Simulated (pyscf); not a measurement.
PySCF, gas phase, ωB97X-D3(BJ)/def2-SVP geometries. Correlated levels are frozen-core, on RHF or UHF. ΔMP2 is the change of the MP2 total energy from the triple- to the quadruple-zeta basis.

### Question
Estimate by transition-state theory (the high-pressure limit) the rate constant of F–Al [singlet] + methane (CH₄) → H₃C–AlH–F (singlet surface; C–H broken, Al–C, Al–H formed) at 1200 K, with CCSD(T)/def2-TZVPP + ΔMP2(QZVPP) energies (ideal gas, 1 atm, RRHO with modes under 100 cm⁻¹ raised to 100, one conformer, R ln 2 for chiral ones without a mode under 150 cm⁻¹; no tunnelling).

### Answer
The electronic barrier is 74.5 kcal/mol and the thermal terms add +22.8, so ΔG‡ = 97.3 kcal/mol. With k_BT/h = 2.50e+13 s⁻¹ and RT = 2.385 kcal/mol, and a volume of 1.64e-19 cm³ per molecule at 1 atm, k = 7.8e-24 cm³ molecule⁻¹ s⁻¹. The product is born with the 85 kcal/mol of the reverse barrier and needs collisions to keep. Wigner's tunnelling factor for 1667i cm⁻¹ would be 1.17. A shift of 1 kcal/mol in the barrier changes k by a factor 1.5. This is the saddle that the search found; another between the same sides may lie lower. A restricted solution here is unstable towards spin polarisation, so biradical character is likely and single-reference numbers are less safe. The CCSD(T) − MP2 part came from the unnamed code, without density fitting, on the same reference.
